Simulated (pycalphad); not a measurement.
Computed with pycalphad from the COST 507 light-alloy database (1999), at 1 atm. The database dates from 1999; later assessments differ in places, in temperatures and in the compounds included. Phase fractions are per mole of atoms.

Problem. Give the equilibrium state of Zr-74.2Sn (at.%) at 950 K.

Solution. 
```
T = 950.00 K, P = 101325 Pa, N = 1 mol of atoms
G = -109294 J/mol, H = -40630 J/mol, S = 72.28 J/(mol K)  (SER reference)
chemical potentials (J/mol): Zr -227162, Sn -68310
phase             fraction      x(Zr)      x(Sn)
SN2ZR               0.7494     0.3333     0.6667
LIQUID              0.2506     0.0328     0.9672
```

Problem. Give the equilibrium state of Zr-74.2Sn (at.%) at 500 K.

Solution. 
```
T = 500.00 K, P = 101325 Pa, N = 1 mol of atoms
G = -80670 J/mol, H = -55671 J/mol, S = 50.00 J/(mol K)  (SER reference)
chemical potentials (J/mol): Zr -234503, Sn -27180
phase             fraction      x(Zr)      x(Sn)
SN2ZR               0.7740     0.3333     0.6667
BCT_A5              0.2260       none     1.0000
```

Database names, with the compositions (at.%) that they take in these runs: SN2ZR: Sn 67 Zr 33. BCT_A5 is bct (Sn). An entry "none" or "no" means that the model of the phase leaves that element out.
